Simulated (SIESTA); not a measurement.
SIESTA 5.4.2, DFT, PBE, numerical atomic orbitals DZP, PseudoDojo PBE standard norm-conserving (rewritten from UPF to PSML): HgTe, atoms displaced (from the phase in space group 63, mp-1507), 4 atoms. Basis and mesh were picked for this test and aren't claimed converged.

| Quantity | Result |
|---|---|
| cell | 4.58, 4.58, 5.80 Å; 90, 90, 98.4° |
| distance to the nearest atom | 2.97 to 2.99 Å |
| task | scf |
| k mesh | 4×4×4 |
| PAO.BasisSize | DZP |
| PAO.EnergyShift | 0.01 Ry |
| MeshCutoff | 300 Ry |
| ElectronicTemperature | 300 K |
| MaxSCFIterations | 200 |
| SCF.DM.Tolerance | 0.0001 |
| Diag.ParallelOverK | true |
| SolutionMethod | diagon (default) |
| Diag.Algorithm | Divide-and-Conquer (default) |
| SCF.H.Tolerance | 0.001 eV (default) |
| SCF.Mixer.Variant | stable (default) |
| k-points | 44 |
| basis orbitals | 74 |
| electrons | 72 |
| real-space mesh | 48×48×64 |

Settings of this run: SCF.Mixer.Method = Pulay, SCF.Mixer.Weight = 0.01, SCF.Mixer.History = 6, SCF.Mix = Hamiltonian, SCF.Mixer.Restart = 0; 2 ranks.

```
iteration   FreeEng (eV)     dDmax  dHmax (eV)
---------  -------------  --------  ----------
1          -14693.496915  1.153186   41.322922
2          -14700.688831  0.056909   39.405074
3          -14759.799799  0.633523   11.596661
4          -14760.748183  0.061048   10.292738
5          -14760.576750  0.040298   10.645007
6          -14763.881435  0.357549    1.010618
7          -14763.891070  0.085399    0.574721
8          -14763.901069  0.025052    0.532238
9          -14763.893087  0.020919    0.741540
10         -14763.912086  0.025972    0.114129
11         -14763.912070  0.011284    0.129580
12         -14763.912608  0.009039    0.025080
13         -14763.912625  0.001368    0.005031
14         -14763.912626  0.000052    0.004840
…                      …         …           …
20         -14763.912635  0.000159    0.003653
21         -14763.912636  0.000147    0.003811
22         -14763.912636  0.000027    0.003788
23         -14763.912636  0.000068    0.003357
24         -14763.912636  0.000015    0.003210
25         -14763.912637  0.000614    0.001959
26         -14763.912637  0.000006    0.001978
27         -14763.912637  0.000034    0.001996
…                      …         …           …
31         -14763.912637  0.000007    0.001458
32         -14763.912637  0.000059    0.001224
33         -14763.912637  0.000018    0.001180
34         -14763.912637  0.000028    0.001109
35         -14763.912638  0.000075    0.001053
36         -14763.912638  0.000014    0.001017
37         -14763.912638  0.000131    0.000599
38         -14763.912638  0.000006    0.000627
```

It converged after 38 SCF iterations.

**Question.** The cycle is slow. Which setting should be changed?

**Answer.** Several could match; the one computed here: SCF.Mixer.Weight = 0.35 (9 SCF iterations) or SCF.Mixer.Weight = 0.25 (10 SCF iterations) or SCF.Mixer.Weight = 0.5 (10 SCF iterations) or SCF.Mixer.Weight = 0.8 (11 SCF iterations) or SCF.Mixer.Weight = 0.15 (12 SCF iterations), all else kept. The other changes of this size gave: SCF.Mixer.Weight = 0.05 (19); SCF.Mixer.Weight = 0.02 (29). The first change moves the result by: energy equal as printed, forces (largest component) 0.33 meV/Å, pressure 0.0019 GPa. Counts are of single runs.
